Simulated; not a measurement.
# S on Cu(100): change of the work function, part 2 of 3

Wanted: Δφ(θ) for S/Cu(100), starting from the hollow site.

Plane-wave DFT, PBE, built-in PAW.

So far, work function, upper face (eV): step 2 (the clean slab) 4.57.

**3. Adsorbate added, k-mesh 6×6×1, coverage 0.25 ML**

System of this step: Cu16S (S/Cu(100)). The cell holds 17 atoms: 16 Cu and 1 S. Its edges and angles: a = 5.105 Å, b = 5.105 Å, c = 25.061 Å, α = 90.0°, β = 90.0°, γ = 90.0°. Vacuum lies along c.

The clean slab as it ended is repeated in the plane and the adsorbate is set on one face; the cell's size fixes the coverage, and the k-mesh shrinks with it to keep the sampling density about even. Adsorbate and upper layers relax, since the dipole depends on the height.

input.yaml reads:

```yaml
crystal:
  lattice:
    - [5.1053109602, 0.0, 0.0]
    - [0.0, 5.1053109602, 0.0]
    - [0.0, 0.0, 25.0614243211]
  atoms:
    - { symbol: Cu, position: [0.25, 0.25, 0.3591176577] }
    - { symbol: Cu, position: [0.0, 0.0, 0.431140699] }
    - { symbol: Cu, position: [0.25, 0.25, 0.5044138629] }
    - { symbol: Cu, position: [0.0, 0.0, 0.575305265] }
    - { symbol: Cu, position: [0.25, 0.75, 0.3591176577] }
    - { symbol: Cu, position: [0.0, 0.5, 0.431140699] }
    - { symbol: Cu, position: [0.25, 0.75, 0.5044138629] }
    - { symbol: Cu, position: [0.0, 0.5, 0.575305265] }
    - { symbol: Cu, position: [0.75, 0.25, 0.3591176577] }
    - { symbol: Cu, position: [0.5, 0.0, 0.431140699] }
    - { symbol: Cu, position: [0.75, 0.25, 0.5044138629] }
    - { symbol: Cu, position: [0.5, 0.0, 0.575305265] }
    - { symbol: Cu, position: [0.75, 0.75, 0.3591176577] }
    - { symbol: Cu, position: [0.5, 0.5, 0.431140699] }
    - { symbol: Cu, position: [0.75, 0.75, 0.5044138629] }
    - { symbol: Cu, position: [0.5, 0.5, 0.575305265] }
    - { symbol: S, position: [0.25, 0.25, 0.6408823423] }
kpoints:
  mp_grid: { grid: [6, 6, 1] }
hamiltonian:
  xc: pbe
scf:
  occupations: { method: fermi_dirac, width: 0.1 }
  convergence: { dr2_threshold: 1.0e-08 }
efield:
  axis: 3
  dipole_correction: true
  ramp_position: 0.97
  ramp_width: 0.06
relax:
  f_tol: 0.02
  max_steps: 60
  constraints: [{ sites: [0, 1, 4, 5, 8, 9, 12, 13] }]
output:
  dos: { projected: true, e_range: [-8, 4] }
  write_potential: true
  write_density: true
  volumetric_format: npy
  elf: true
```

The run is started by

```sh
$ dft run input.yaml --threads 4 --pin off --max-ram 6144MiB --backend cpu --events-out ev --progress --plain --runs-dir out
```

Numbers of over 12 decimals in the logs are rounded to 6 here.

The program printed:

```text
[...]
Crystal: 17 atoms, lattice volume = 653.206 Å³
Basis set: ecut = 420 eV, 12683 PW (Γ), exchange–correlation on 72×72×360 points (8 copies of the dense FFT grid, shifted against one another)
Bands: 186, of which v1, the nominal top of the filled ones, is band 155 counted from 1 (154 counted from 0)
Symmetry: 8 space group operations
[...]
k-points: 10 of 36
[...]
SCF iter   1: F=—  HF=-106901.651191 eV  |F-HF|=—  |Δ(HF+E_count)|=         —  Δρ=3.16e-3  dr2=7.06e-1  ethr=1.77e-3  p=-0.173 e·Å  D=-4.79e-2 V/Å  ΔV_dip=1.20 eV  dr2_dipole=2.88e-1  V_vac-E_F(+/−)=5.55/4.35 eV  ⟨swp⟩=9.4  Hψ=8936  notcnv=0  defer=83
[...]
SCF iter  13: F=-106901.631882 eV  HF=-106901.631882 eV  |F-HF|=6.03e-8  |Δ(HF+E_count)|=   3.20e-8  Δρ=6.59e-7  dr2=2.34e-9  ethr=3.23e-12  p=-0.137 e·Å  D=-3.81e-2 V/Å  ΔV_dip=0.95 eV  dr2_dipole=5.67e-12  V_vac-E_F(+/−)=5.48/4.53 eV  ⟨swp⟩=22.4  Hψ=14920  notcnv=0
SCF 1 converged in 13 iterations: F = -106901.631882 eV  dr2 = 2.34e-9
[...]
relax step   1: F+E_penalty+E_count = -106901.63188240 eV  Δ(F+E_penalty+E_count) = +0.000e0 eV  max|allowed force component| = 1.890e0 eV/Å  Δτ_max = 0.0000 Å  (13 SCF iters, accepted)
[...]
SCF iter  11: F=-106901.837149 eV  HF=-106901.837149 eV  |F-HF|=1.29e-7  |Δ(HF+E_count)|=   4.99e-8  Δρ=8.38e-7  dr2=5.12e-9  ethr=3.23e-12  p=-0.113 e·Å  D=-3.13e-2 V/Å  ΔV_dip=0.78 eV  dr2_dipole=1.11e-9  V_vac-E_F(+/−)=5.31/4.53 eV  ⟨swp⟩=16.4  Hψ=14146  notcnv=0
SCF 2 converged in 11 iterations: F = -106901.837149 eV  dr2 = 5.12e-9
relax step   2: F+E_penalty+E_count = -106901.83714935 eV  Δ(F+E_penalty+E_count) = -2.053e-1 eV  max|allowed force component| = 1.110e0 eV/Å  Δτ_max = 0.1158 Å  (11 SCF iters, accepted)
SCF iter   1: F=—  HF=-106901.961874 eV  |F-HF|=—  |Δ(HF+E_count)|=         —  Δρ=3.33e-3  dr2=1.35e-1  ethr=4.66e-4  p=-0.113 e·Å  D=-3.13e-2 V/Å  ΔV_dip=0.78 eV  dr2_dipole=4.32e-2  V_vac-E_F(+/−)=5.28/4.50 eV  ⟨swp⟩=4.7  Hψ=4406  notcnv=0  defer=179
[...]
SCF iter  12: F=-106901.945474 eV  HF=-106901.945474 eV  |F-HF|=3.48e-8  |Δ(HF+E_count)|=   6.80e-8  Δρ=9.12e-7  dr2=6.36e-9  ethr=3.23e-12  p=-0.086 e·Å  D=-2.38e-2 V/Å  ΔV_dip=0.60 eV  dr2_dipole=1.12e-9  V_vac-E_F(+/−)=5.12/4.52 eV  ⟨swp⟩=16.2  Hψ=13854  notcnv=0
SCF 3 converged in 12 iterations: F = -106901.945474 eV  dr2 = 6.36e-9
relax step   3: F+E_penalty+E_count = -106901.94547410 eV  Δ(F+E_penalty+E_count) = -1.083e-1 eV  max|allowed force component| = 1.152e-1 eV/Å  Δτ_max = 0.1380 Å  (12 SCF iters, accepted)
SCF iter   1: F=—  HF=-106901.948323 eV  |F-HF|=—  |Δ(HF+E_count)|=         —  Δρ=8.58e-4  dr2=3.20e-3  ethr=1.37e-5  p=-0.086 e·Å  D=-2.38e-2 V/Å  ΔV_dip=0.60 eV  dr2_dipole=3.89e-4  V_vac-E_F(+/−)=5.12/4.52 eV  ⟨swp⟩=2.9  Hψ=3636  notcnv=0  defer=185
[...]
SCF iter   9: F=-106901.947639 eV  HF=-106901.947639 eV  |F-HF|=3.58e-8  |Δ(HF+E_count)|=   5.24e-7  Δρ=9.57e-7  dr2=8.26e-9  ethr=3.23e-12  p=-0.088 e·Å  D=-2.44e-2 V/Å  ΔV_dip=0.61 eV  dr2_dipole=1.74e-10  V_vac-E_F(+/−)=5.13/4.52 eV  ⟨swp⟩=11.9  Hψ=14244  notcnv=0
SCF 4 converged in 9 iterations: F = -106901.947639 eV  dr2 = 8.26e-9
relax step   4: F+E_penalty+E_count = -106901.94763912 eV  Δ(F+E_penalty+E_count) = -2.165e-3 eV  max|allowed force component| = 1.936e-2 eV/Å  Δτ_max = 0.0134 Å  (9 SCF iters, accepted)
NSCF: frozen V_eff on 10 k-points
[...]
SCF converged after 9 iterations
Free energy (F): -106901.947639 eV
[...]
Internal energy: -106901.740927 eV  (E = F + TS)
E sigma→0 (E₀):  -106901.844283 eV
Entropy (-TS):   -0.206712 eV (-12.160 meV/atom)
Fermi energy:    1.794379 eV
Dipole field:    D = -0.024409 V/Å  (p = -0.088113 e·Å, saw-weighted, corrected)
Work function:   Φ+ = 5.1333 eV   Φ− = 4.5216 eV
[...]
--- Forces (eV/Å), atoms counted from 1 ---
  atom   1  Cu    -0.00000000     0.00000000     0.14312877
  atom   2  Cu    -0.06871992    -0.06871992    -0.12189547
  atom   3  Cu     0.00000000     0.00000000     0.01935831
  atom   4  Cu     0.01098169     0.01098169     0.00144008
  atom   5  Cu     0.00000000     0.00000000     0.09468064
  atom   6  Cu    -0.06871992     0.06871992    -0.12189547
  atom   7  Cu     0.00000000     0.00000000    -0.00366703
  atom   8  Cu     0.01098169    -0.01098169     0.00144008
  atom   9  Cu    -0.00000000     0.00000000     0.09468064
  atom  10  Cu     0.06871992    -0.06871992    -0.12189547
  atom  11  Cu    -0.00000000     0.00000000    -0.00366703
  atom  12  Cu    -0.01098169     0.01098169     0.00144008
  atom  13  Cu     0.00000000     0.00000000     0.15834654
  atom  14  Cu     0.06871992     0.06871992    -0.12189547
  atom  15  Cu     0.00000000     0.00000000    -0.00428155
  atom  16  Cu    -0.01098169    -0.01098169     0.00144008
  atom  17  S     -0.00000000     0.00000000    -0.01678297
  max |Σ_I F_I| component: 2.52e-5 eV/Å
--- Band table (eV; the first three rows and the last of 10) ---
  k-point 0: bands = [... 151 lower, 1.3359, 1.3359, 1.4055, 1.4721, 1.5418, 1.6065, 1.7503, 1.7503, ... 27 higher]
  k-point 1: bands = [... 151 lower, 0.8109, 0.9287, 1.5562, 1.6802, 1.7675, 2.0132, 2.1633, 2.9723, ... 27 higher]
  k-point 2: bands = [... 151 lower, 0.9345, 1.0641, 1.9929, 1.9985, 2.1575, 2.4275, 2.7706, 3.2181, ... 27 higher]
  k-point 9: bands = [... 151 lower, 0.5302, 0.5868, 1.1976, 1.1976, 1.5560, 1.9386, 2.8604, 2.8604, ... 27 higher]
--- Relaxed structure (4 steps of the walk, 4 accepted, 0 SCFs on fresh bases) ---
  F+E_penalty+E_count = -106901.94763912 eV   max|allowed force component| = 1.936e-2 eV/Å
  atoms:
    - { symbol: Cu, position: [0.25, 0.25, 0.3591176577] }
    - { symbol: Cu, position: [0.0, 0.0, 0.431140699] }
    - { symbol: Cu, position: [0.25, 0.25, 0.502134] }
    - { symbol: Cu, position: [-0.00331646, -0.00331646, 0.577240] }
    - { symbol: Cu, position: [0.25, 0.750000, 0.3591176577] }
    - { symbol: Cu, position: [0.0, 0.5, 0.431140699] }
    - { symbol: Cu, position: [0.25, 0.750000, 0.503786] }
    - { symbol: Cu, position: [-0.00331646, 0.503316, 0.577240] }
    - { symbol: Cu, position: [0.750000, 0.25, 0.3591176577] }
    - { symbol: Cu, position: [0.5, 0.0, 0.431140699] }
    - { symbol: Cu, position: [0.750000, 0.25, 0.503786] }
    - { symbol: Cu, position: [0.503316, -0.00331646, 0.577240] }
    - { symbol: Cu, position: [0.750000, 0.750000, 0.3591176577] }
    - { symbol: Cu, position: [0.5, 0.5, 0.431140699] }
    - { symbol: Cu, position: [0.750000, 0.750000, 0.506771] }
    - { symbol: Cu, position: [0.503316, 0.503316, 0.577240] }
    - { symbol: S, position: [0.25, 0.25, 0.631293] }
```

Elapsed: 2.2 min, on 4 threads of Intel Xeon Platinum 8259CL at 2.50GHz (Skylake/Cascade Lake), shared host; peak memory 3.2 GiB.

Step by step:

```csv
step,energy less that of the first step (eV),largest force component (eV/Å)
1,0.0000,1.8898
2,-0.2053,1.1103
3,-0.3136,0.1152
4,-0.3158,0.0194
```

The run keeps the 8 symmetry operations that it works with, so distortions that break them were not tested.

The atoms that moved most (Å):

```csv
atom,dx,dy,dz,length
S17,0.000,0.000,-0.240,0.240
Cu15,0.000,0.000,0.059,0.059
Cu3,0.000,0.000,-0.057,0.057
Cu4,-0.017,-0.017,0.048,0.054
Cu12,0.017,-0.017,0.048,0.054
Cu8,-0.017,0.017,0.048,0.054
Cu16,0.017,0.017,0.048,0.054
Cu11,0.000,0.000,-0.016,0.016
```

The relaxed structure:

```cif
data_structure
_symmetry_space_group_name_H-M 'P 1'
_symmetry_Int_Tables_number 1
_cell_length_a 5.1053
_cell_length_b 5.1053
_cell_length_c 25.0614
_cell_angle_alpha 90.000
_cell_angle_beta 90.000
_cell_angle_gamma 90.000
_cell_volume 653.21
loop_
_atom_site_label
_atom_site_type_symbol
_atom_site_fract_x
_atom_site_fract_y
_atom_site_fract_z
_atom_site_occupancy
Cu1 Cu 0.25000 0.25000 0.35912 1
Cu2 Cu 0.00000 0.00000 0.43114 1
Cu3 Cu 0.25000 0.25000 0.50213 1
Cu4 Cu 0.99668 0.99668 0.57724 1
Cu5 Cu 0.25000 0.75000 0.35912 1
Cu6 Cu 0.00000 0.50000 0.43114 1
Cu7 Cu 0.25000 0.75000 0.50379 1
Cu8 Cu 0.99668 0.50332 0.57724 1
Cu9 Cu 0.75000 0.25000 0.35912 1
Cu10 Cu 0.50000 0.00000 0.43114 1
Cu11 Cu 0.75000 0.25000 0.50379 1
Cu12 Cu 0.50332 0.99668 0.57724 1
Cu13 Cu 0.75000 0.75000 0.35912 1
Cu14 Cu 0.50000 0.50000 0.43114 1
Cu15 Cu 0.75000 0.75000 0.50677 1
Cu16 Cu 0.50332 0.50332 0.57724 1
S17 S 0.25000 0.25000 0.63129 1
```

Numbers from this step:

```yaml
energy_at_zero_smearing: -106901.8443 eV
work_function_upper_face: 5.133 eV
work_function_lower_face: 4.522 eV
dipole_along_the_normal: -0.08811 e·Å
step_between_the_vacuum_levels: 0.6117 eV
```

Running mean over 1.805 Å of the planar mean; the ramp of the sawtooth is left out. The electron's electrostatic potential energy less the Fermi level by z:

z (Å), electron's electrostatic potential energy less the Fermi level (eV) and a bar from the least value:
```
      3.5       4.52 #############################
      4.0       4.52 #############################
      4.5       4.52 #############################
      5.0       4.52 #############################
      5.5       4.51 #############################
      6.0       4.48 #############################
      6.5       4.39 ############################
      7.0       4.04 ############################
      7.5       2.66 #########################
      8.0      -1.48 ################
      8.5      -6.23 ######
      9.0      -8.32 #
      9.5      -8.65 #
     10.0      -8.74 #
     10.5      -8.81 
     11.0      -8.78 
     11.5      -8.62 #
     12.0      -8.60 #
     12.5      -8.72 #
     13.0      -8.65 #
     13.5      -8.56 #
     14.0      -8.72 #
     14.5      -8.99 
     15.0      -7.63 ###
     15.5      -3.58 ###########
     16.0       0.40 ####################
     16.5       2.48 ########################
     17.0       3.96 ############################
     17.5       4.84 #############################
     18.0       5.07 ##############################
     18.5       5.12 ##############################
     19.0       5.13 ##############################
     19.5       5.13 ##############################
     20.0       5.13 ##############################
     20.5       5.13 ##############################
     21.0       5.13 ##############################
     21.5       5.13 ##############################
```

The density of states has structure finer than the step of the table below, so its rows give means over 0.5 eV, whole bins alone (the curve runs from -8 to 1.98 eV). Peaks (eV: height): -3.43: 81.0, -2.83: 107, -2.74: 77.9, -2.41: 96.4, -2.23: 80.3, -1.86: 81.6, -1.62: 78.1.

The density of states by energy, zero at the Fermi level; means over each step:

```csv
energy (eV),density of states (states/eV a cell)
-7.5,1.22
-7.0,2.26
-6.5,2.87
-6.0,3.55
-5.5,5.20
-5.0,11.7
-4.5,17.9
-4.0,34.8
-3.5,38.1
-3.0,53.6
-2.5,57.6
-2.0,67.3
-1.5,42.7
-1.0,10.2
-0.5,5.57
0.0,6.64
0.5,5.28
1.0,4.53
1.5,4.84
```

Projected DOS per atom over height of the atomic layer and energy from the Fermi level. Layers: Cu4 Cu4 Cu4 Cu4 S from below.

Values in states/eV, 22 rows by 5 columns, each cell a mean:
```
0.10 0.11 0.13 0.10 0.11
0.14 0.15 0.15 0.15 0.16
0.20 0.21 0.15 0.18 0.35
0.25 0.26 0.20 0.23 0.40
0.32 0.29 0.32 0.26 0.51
0.30 0.26 0.24 0.29 0.53
0.49 0.39 0.38 0.58 1.02
3.21 2.00 1.87 1.30 0.76
5.79 3.57 4.07 3.86 0.41
4.68 3.09 2.94 4.62 0.40
3.34 3.41 3.58 3.94 0.63
2.10 2.83 2.83 2.84 0.68
1.32 2.21 2.29 2.10 0.78
1.00 2.72 2.28 1.20 0.58
0.59 1.40 1.17 0.73 1.36
0.29 0.48 0.65 0.77 2.07
0.16 0.27 0.29 0.35 0.74
0.13 0.23 0.23 0.20 0.32
0.12 0.19 0.19 0.16 0.17
0.13 0.19 0.21 0.14 0.16
0.03 0.11 0.12 0.04 0.03
0.03 0.12 0.12 0.03 0.02
```
Columns: height of the atomic layer (Å) from 9 to 15.8 (not evenly spaced); rows upwards: energy from the Fermi level (eV) from -7.96 to 1.95.

Electrostatic potential energy in the ca plane at fractional y = 0.250, with atoms of Cu and S within 0.2 Å of it. With pseudopotentials it is smooth inside the atoms' cores, unlike the true potential.

Values in eV, 8 rows by 16 columns, each cell a mean:
```
  6  -4  -8   2   2 -10  -2   2   5   6   7   7   7   7   7   7
  5 -26 -37   3   0 -43 -18   4   6   6   7   7   7   7   7   7
  5 -21 -31   3   1 -36 -14   4   5   6   7   7   7   7   7   7
  6   1  -1   2   2  -2   1   2   4   6   7   7   7   7   7   7
  6  -4  -8   2   2 -11  -1   2  -8  -3   6   7   7   7   7   7
  5 -26 -37   3  -1 -44 -17   2 -28 -21   6   7   7   7   7   7
  5 -21 -31   3   0 -37 -12   2 -25 -18   6   7   7   7   7   7
  6   1  -1   2   2  -3   1   1  -1   2   7   7   7   7   7   7
```
Columns run along c (16.0 Å, from fractional 0.29 to 0.92 of the cell; values clipped at the 3rd and 97th percentile), rows up along a (5.1 Å). Atoms in or near the plane, at fractional coordinates: Cu at (0.36, 0.25), Cu at (0.50, 0.25), Cu at (0.36, 0.75), Cu at (0.50, 0.75), S at (0.63, 0.25).

Valence density in the ca plane at fractional y = 0.250, with atoms of Cu and S within 0.2 Å of it. It is the smooth field of the valence electrons, not physical close to the nuclei.

Ten steps, logarithmic in the rise over the least value, from '0' (0 e/Å³) to '9' (43 e/Å³), each cell a mean:
```
00001111000000111100000000000000000000000000
00012442100001344210000000000000000000000000
00026984100002698410000000000000000000000000
00026995100002798410000000000000000000000000
00014763100001476310000000000000000000000000
00001221000001122100000000000000000000000000
00000110001100111000000000000000000000000000
00001111000000111000011111000000000000000000
00012442100001344100012222100000000000000000
00026984100002697310012212210000000000000000
00026995100013798410012212210000000000000000
00014763100002576200012222200000000000000000
00001221000001122100011221100000000000000000
00000110001100111000111110000000000000000000
```
Columns run along c (16.0 Å, from fractional 0.29 to 0.92 of the cell), rows up along a (5.1 Å). Atoms in or near the plane, at fractional coordinates: Cu at (0.36, 0.25), Cu at (0.50, 0.25), Cu at (0.36, 0.75), Cu at (0.50, 0.75), S at (0.63, 0.25).

ELF in the ca plane at fractional y = 0.250, with atoms of Cu and S within 0.2 Å of it. It is the smooth field of the valence electrons, not physical close to the nuclei.

Ten even steps from '0' (0.00) to '9' (0.91), each cell a mean:
```
01222222222222212222222233221000000000000000
01112222222221222122221111000000000000000000
01113652122221375212221100000000000000000000
01114872122221486212221100000000000000000000
01112432222221243222221100000000000000000000
01111212222222121222222222110000000000000000
01222222322233222222223455532100000000000000
01122122222232211222235788875210000000000000
01112222222222222112247889987410000000000000
01113652122222475211257527998520000000000000
01114872122222586211257306998520000000000000
01112432222221243111257768997420000000000000
01111212222222121122236899986310000000000000
01222222322233222222224677653100000000000000
```
Columns run along c (16.0 Å, from fractional 0.29 to 0.92 of the cell), rows up along a (5.1 Å). Atoms in or near the plane, at fractional coordinates: Cu at (0.36, 0.25), Cu at (0.50, 0.25), Cu at (0.36, 0.75), Cu at (0.50, 0.75), S at (0.63, 0.25).

The relaxation took 4 steps and lowered the energy by 0.32 eV; the largest force on the free atoms ends at 0.019 eV/Å.

By hand: a sheet of dipoles makes a step −p/(ε₀A) in the electron's potential. With e/ε₀ = 180.95 V·Å, p = -0.08811 e·Å and A = 26.06 Å², that is −180.95 × (-0.08811) / 26.06 = +0.612 eV, and the two vacuum levels of the run differ by +0.612 eV.

The covered face has 5.13 eV, +0.56 eV against the clean one; the bare back face has moved by -0.06 eV, a measure of how thin the slab is.

[end of part 2 of 3]

[Logs are printed without paths, hosts, clocks, repeated set-up lines and the standing remarks that a program may print on its own settings, such as how far it seeks lower states.]

[Hosts, paths, dates, database ids (printed as entryN), source tags and the programs' standing remarks are cut or masked in the printed files.]

[Maps of the electrostatic potential energy from the program leave out the sawtooth potential of an applied field or a dipole correction, so their vacuum need not be flat; planar profiles and work functions include it.]

[The density of states shown here was stored with 400 of the rows of the run's finer table, so its peaks can read low, often by over a quarter, or be missed, and its means over a window can be off by a tenth or more.]
